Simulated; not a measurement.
System: cyanogen, C2N2, net charge 0, singlet state. SMILES: N#CC#N
Geometry: optimised at B3LYP-D3(BJ)/def2-TZVP.

Parts of the frozen-core correlation energy in cc-pVTZ (hartree). Frozen orbitals: 4; correlated occupied orbitals by spin: 9 and 9; virtual: 107 and 107. No spin-orbit coupling. No relativistic terms. The restricted reference is unstable.

| term | value |
|---|---|
| reference (HF) | -184.64968 |
| MP2 opposite-spin | ___ |
| MP2 same-spin | ___ |
| CCSD correlation | ___ |
| (T) | -0.03862 |
| T1 diagnostic | 0.015 |
| largest doubles amplitude | 0.083 |

Task: What belongs in the gaps?

Result: 
- MP2 opposite-spin, value: -0.49671
- MP2 same-spin, value: -0.17499
- CCSD correlation, value: -0.66525
